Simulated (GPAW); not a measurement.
Input and output of a relaxation of cell and atoms for CsI (Pm-3m, 2 atoms in the cell) (GPAW).

Method of the run: PBE, GPAW PAW datasets PBE (gpaw-data 1.0.1) (plane waves; GPAW).

```yaml
crystal:
  lattice:
    - [4.57000, 0.00000, 0.00000]
    - [0.00000, 4.57000, 0.00000]
    - [0.00000, 0.00000, 4.57000]
  atoms:
    - { symbol: Cs, position: [0.00000, 0.00000, 0.00000] }
    - { symbol: I, position: [0.50000, 0.50000, 0.50000] }
```

Reference input (self-consistent single point, DFT PBE, plane waves, GPAW PAW datasets PBE (gpaw-data 1.0.1)): mode = pw; ecut = 550 eV; xc = PBE; kpts = 4 4 4; mesh shift (steps) = 0 0 0; occupations.name = fermi-dirac; occupations.width = 0.01 eV; nbands = -6; convergence.density = 1e-05 e/electron; convergence.energy = 1e-05 eV/electron; convergence.bands = -4; symmetry.symmorphic = false. This run's input differs from it in these lines:

```diff
@@ -1,2 +1,4 @@
 from ase import Atoms
+from ase.filters import FrechetCellFilter
+from ase.optimize import LBFGS
 from ase.units import GPa
@@ -23,2 +25,10 @@
 
+target = FrechetCellFilter(atoms)
+
+opt = LBFGS(target, logfile='-')
+converged = opt.run(fmax=0.05, steps=40)
+print('Relaxation converged:', converged)
+print('Cell:', atoms.cell.cellpar().round(4))
+print(atoms.get_scaled_positions().round(5))
+
 energy = atoms.get_potential_energy()
```

Output, abridged:

```
     iter     time        total  log10-change:
                         energy   eigst   dens
iter:   1 --:--:--    -5.633636   +0.74
iter:   2 --:--:--    -5.592829   -0.29  -1.26
iter:   3 --:--:--    -5.396686   -1.13  -1.29
iter:   4 --:--:--    -5.399319   -2.58  -1.63
iter:   5 --:--:--    -5.397301   -0.66  -1.64
iter:   6 --:--:--    -5.393172   -2.23  -2.06
iter:   7 --:--:--    -5.393347   -3.33  -2.40
iter:   8 --:--:--    -5.393410   -4.31  -2.86
iter:   9 --:--:--    -5.393374c  -5.30  -3.05
iter:  10 --:--:--    -5.393397c  -5.70  -2.95
iter:  11 --:--:--    -5.393401c  -6.04  -3.40
iter:  12 --:--:--    -5.393401c  -7.36  -4.16
iter:  13 --:--:--    -5.393401c  -8.02c -4.15
iter:  14 --:--:--    -5.393401c  -8.14c -4.11
iter:  15 --:--:--    -5.393401c  -8.25c -4.18
iter:  16 --:--:--    -5.393401c  -9.25c -4.31
iter:  17 --:--:--    -5.393401c  -8.04c -4.36
iter:  18 --:--:--    -5.393401c  -9.00c -5.12c
Converged after 18 iterations.

Dipole moment: (0.000000, 0.000000, -0.000000) |e|*Ang

Energy contributions relative to reference atoms: (reference = -405340.872152)

Kinetic:         +8.621534
Potential:       -7.923498
External:        +0.000000
XC:              -6.041950
Entropy (-ST):   -0.000000
Local:           -0.049487
SIC:             +0.000000
--------------------------
Free energy:     -5.393401
Extrapolated:    -5.393401

Showing only first 2 kpts
 Kpt  Band  Eigenvalues  Occupancy
  0     6      2.48957    2.00000
  0     7      2.48957    2.00000
  0     8      6.46213    0.00000
  0     9      6.76905    0.00000

  1     6      2.41541    2.00000
  1     7      2.41541    2.00000
  1     8      7.13774    0.00000
  1     9      7.57472    0.00000

Fermi level: 4.16149

Gap: 3.884 eV
Transition (v -> c):
   [... lines left out ...]
Direct gap: 3.973 eV
Occupation numbers: Fermi-Dirac:
Atomic positions and initial magnetic moments
Free energy:     -5.395615
Fermi level: 4.11343
Gap: 3.868 eV
Direct gap: 3.957 eV
Occupation numbers: Fermi-Dirac:
Atomic positions and initial magnetic moments
Free energy:     -5.408211
   [... lines left out ...]
     0.000000    -0.000347     0.000000
     0.000000     0.000000    -0.000347

Forces in eV/Ang:
  0 Cs   -0.00000    0.00000    0.00000
  1 I     0.00000   -0.00000    0.00000

LBFGS:    2 --:--:--       -5.408211        0.017588
Relaxation converged: True
Cell: [ 4.664  4.664  4.664 90.    90.    90.   ]
[[0.  0.  0. ]
 [0.5 0.5 0.5]]
Energy (eV): -5.408211
Stress (GPa, Voigt): [-0.0555 -0.0555 -0.0555  0.      0.      0.    ]
```

The run converged. GPAW prints stress with tension positive. 

Summary of the result:
| Property | Result |
|---|---|
| Free energy E − TS (from the program's reference atoms) | -5.4082 eV |
| Top of the valence band (on the code's own zero) | 2.12 eV |
| Gap on the k-point mesh | 3.69 eV |
| Pressure | 0.06 GPa |
| Final cell | a = 4.6640 Å, b = 4.6640 Å, c = 4.6640 Å, α = 90.00°, β = 90.00°, γ = 90.00° |
| Final volume per atom | 50.73 Å³ |
| Relaxation steps | 2 |

The starting cell has typed, rounded lattice constants, without a prior relaxation at this level. Spin-orbit coupling is off. The relaxation keeps the symmetry of its start, so its end need not be a minimum.

Cost on one core of a shared machine: roughly 50 s.
